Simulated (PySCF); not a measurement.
Gas-phase reaction: BH2 + CH + C2H6 ⇌ B(CH3)3

Computed with PySCF and rigid-rotor harmonic-oscillator thermochemistry at 1 bar. † marks an energy on the PBE0/def2-TZVP geometry and frequencies. Open shells (unrestricted): BH2 (multiplicity 2), CH (multiplicity 2); the rest are closed-shell singlets. Spin-orbit splitting is ignored; it lowers the true energy and changes the entropy of CH. Warning, spin contamination: CH (BLYP/def2-TZVP†, M06-2X/def2-TZVP†, PBE0/def2-QZVP†, ωB97M-V/def2-TZVP†).

PBE0/def2-QZVP† gives ΔH°(298 K) = -968 kJ.

What do BLYP/def2-TZVP†, ωB97M-V/def2-TZVP†, M06-2X/def2-TZVP† give?

BLYP/def2-TZVP†: -908 kJ; ωB97M-V/def2-TZVP†: -964 kJ; M06-2X/def2-TZVP†: -952 kJ. For scale, ΔH°(298 K) is -968 kJ at this level, -964 kJ at ωB97M-V/def2-TZVP†, and runs from -1119 to -908 kJ over the 13 levels computed.
